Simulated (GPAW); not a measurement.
Band structure of NiS2 (P1, 3 atoms in the cell).

```xyz
3
Lattice="0.0000 2.8467 2.8467 2.8467 0.0000 2.8467 2.8467 2.8467 0.0000" Properties=species:S:1:pos:R:3 pbc="T T T"
Ni    -0.0394    -0.0805     0.0071
S      1.4577     1.4918     1.3800
S      4.2751     4.2822     4.3064
```
Moments meant for the start (each program seeds them in its own way; μB, in the order of the atoms Ni S S): 2.0 0.0 0.0.

Method of the run: PBEsol, GPAW PAW datasets PBEsol (made by gpaw-setup) (plane waves; GPAW).

Settings: spinpol = true; mode = pw; ecut = 850 eV; xc = PBEsol; kpts = 5 5 5; mesh shift (steps) = 0 0 0; occupations.name = methfessel-paxton; occupations.width = 0.1 eV; occupations.order = 0; nbands = -11; symmetry.symmorphic = false; symmetry.tolerance = 0.0005; maxiter = 100; bandpath_npoints = 40.

The starting cell comes from a database of computed structures (which also holds hypothetical and non-ambient phases and stackings), without a prior relaxation at this level. Its atoms were displaced at random from the sites of space group no. 225. The moments shrank to a small part of their start, a low-spin state that need not be the lowest.

Levels in eV from the Fermi level, bands 11 to 18 of the first spin channel:
```csv
point,11,12,13,14,15,16,17,18
Γ,-1.00,-0.72,-0.57,-0.36,-0.35,-0.33,3.41,3.53
X,-2.46,-2.26,-1.82,1.34,1.41,1.51,2.22,7.75
W,-2.31,-2.03,-1.18,-1.12,1.01,1.88,4.22,5.15
K,-2.32,-2.15,-1.50,-0.07,0.59,1.49,3.42,7.10
L,-3.22,-2.44,-2.39,-1.60,-0.27,0.01,6.38,7.42
U,-2.26,-2.17,-1.62,-0.14,0.75,1.45,3.41,7.29
```

Bands cross the Fermi level along this path, so the cell is metallic at this level.

The net moment of the cell came out as 0.48 μB.
